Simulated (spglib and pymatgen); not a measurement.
Ba$_{2}$H$_{6}$Os: cubic, a = 8.0924 Å, b = 8.0924 Å, c = 8.0924 Å, α = 90.00°, β = 90.00°, γ = 90.00°.

Give the spacings of the planes (2 -2 1) and (2 0 -1) and the angle between them.

d(2 -2 1) = 2.697 Å, d(2 0 -1) = 3.619 Å, angle between normals 63.4°; both lie in the zone [122].

Give the spacings of the planes (0 3 -1) and (-2 1 3) and the angle between them.

d(0 3 -1) = 2.559 Å, d(-2 1 3) = 2.163 Å, angle between normals 90.0°; both lie in the zone [513].

Compute d for (320) and (3 -1 -1) and their interplanar angle.

d(320) = 2.244 Å, d(3 -1 -1) = 2.440 Å, angle between normals 54.2°; both lie in the zone [-2 3 -9].

The structure is the DFT-relaxed one (GGA, GGA+U or r2SCAN) of Materials Project entry mp-697044. Worked out with spglib and pymatgen to 0.01 Å.
